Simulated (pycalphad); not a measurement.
All values are pycalphad results on the COST 507 light-alloy database (1999) (1 atm), not direct measurements. No gas phase is included, though pure Zn would boil below 1002 °C. The database dates from 1999; later assessments differ in places, in temperatures and in the compounds included. Phase fractions are per mole of atoms.

Question: Give the equilibrium state of Zn-32.6Cr (at.%) at 1002 °C.

Answer: LIQUID, fraction 0.735, with 8.4 Cr at.%; BCC_A2, fraction 0.265, with >99.99 Cr at.%.

Question: Give the equilibrium state of Zn-32.6Cr (at.%) at 477 °C.

Answer: 
```
T = 750.00 K, P = 101325 Pa, N = 1 mol of atoms
G = -33589 J/mol, H = 11807 J/mol, S = 60.53 J/(mol K)  (SER reference)
chemical potentials (J/mol): Zn -38362, Cr -23719
phase             fraction      x(Zn)      x(Cr)
CRZN13              0.7258     0.9286     0.0714
BCC_A2              0.2742      5e-05     0.9999
```

Database names, with the compositions (at.%) that they take in these runs: CRZN13: Zn 93 Cr 7. BCC_A2 is bcc.
